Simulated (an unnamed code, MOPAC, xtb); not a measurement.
Two conformers of C4H11N (SMILES CCCCN), B3LYP-D3(BJ)/def2-TZVP minima.
Conformer 1 (charge 0, multiplicity 1):
| atom | x (Å) | y (Å) | z (Å) |
|---|---|---|---|
| C | 2.3430 | 0.1441 | -0.0338 |
| C | 1.0086 | -0.5939 | -0.0933 |
| C | -0.1880 | 0.3030 | 0.2149 |
| C | -1.5276 | -0.4328 | 0.1583 |
| N | -2.7154 | 0.3708 | 0.4428 |
| H | 2.5128 | 0.5686 | 0.9587 |
| H | 3.1790 | -0.5208 | -0.2587 |
| H | 2.3690 | 0.9667 | -0.7525 |
| H | 0.8796 | -1.0370 | -1.0863 |
| H | 1.0218 | -1.4311 | 0.6123 |
| H | -0.0659 | 0.7467 | 1.2100 |
| H | -0.2100 | 1.1398 | -0.4932 |
| H | -1.6553 | -0.8777 | -0.8331 |
| H | -1.5125 | -1.2679 | 0.8651 |
| H | -2.7861 | 1.1424 | -0.2115 |
| H | -2.6533 | 0.7792 | 1.3689 |
Conformer 2 (charge 0, multiplicity 1):
| atom | x (Å) | y (Å) | z (Å) |
|---|---|---|---|
| C | -1.7969 | -0.1008 | 0.5327 |
| C | -0.7759 | 0.8738 | -0.0514 |
| C | 0.2489 | 0.2191 | -0.9805 |
| C | 1.1517 | -0.8277 | -0.3152 |
| N | 1.9829 | -0.3608 | 0.7934 |
| H | -1.3262 | -0.8502 | 1.1718 |
| H | -2.3275 | -0.6334 | -0.2605 |
| H | -2.5399 | 0.4232 | 1.1365 |
| H | -1.3020 | 1.6548 | -0.6070 |
| H | -0.2547 | 1.3895 | 0.7614 |
| H | -0.2762 | -0.2567 | -1.8168 |
| H | 0.8831 | 0.9979 | -1.4183 |
| H | 1.8159 | -1.2505 | -1.0733 |
| H | 0.5492 | -1.6610 | 0.0536 |
| H | 1.4122 | -0.0427 | 1.5675 |
| H | 2.5553 | 0.4255 | 0.5060 |

No zero-point or thermal terms.

The state that PM6 reach isn't checked.

Codes used: unnamed code (Gaussian orbitals); MOPAC for PM6 (differences of heats of formation); xtb for the GFN methods.

### Question
One of these levels gives 0.42 kcal/mol for the electronic energy of conformer 2 less that of conformer 1. Which?
A. BLYP/def2-TZVPP
B. GFN2-xTB
C. PM6

### Answer
C, PM6. The others give 0.85 (GFN2-xTB), 1.37 (BLYP/def2-TZVPP)

The unnamed code is an electronic-structure program.
